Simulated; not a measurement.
## LiNbO$_{3}$ in Pm-3m

Space group Pm-3m (No. 221); a = b = c = 3.9560 Å, α = β = γ = 90.00°

```csv
atom,site,symmetry,x,y,z
Li,1a,m-3m,0.0000,0.0000,0.0000
Nb,1b,m-3m,0.5000,0.5000,0.5000
O,3c,4/mm.m,0.0000,0.5000,0.5000
```

Describe the stacking of atomic layers parallel to (211) and the surface mesh of an ideal cut.

Surface mesh 5.595 Å × 6.852 Å, angle 90.0°, area 38.33 Å². The stacking repeats (up to a lateral shift) every 1.615 Å. Layers (atoms within 0.1 Å grouped), per mesh:

```csv
layer,height (Å),atoms,formal charge,gap to next (Å)
1,0.00,Nb O Li,+4,0.81
2,0.81,O2,-4,0.81
```

With formal charges Li +1, Nb +5, O -2: every repeat unit of whole layers carries a dipole, Tasker type III (polar); the ideal cut needs charge compensation.

Cell and atoms are relaxed ones (PBE, not spin-polarised, no dispersion term). The cell is a decorated prototype, which may or may not be a known phase. (spglib and pymatgen; tolerance 0.01 Å.)
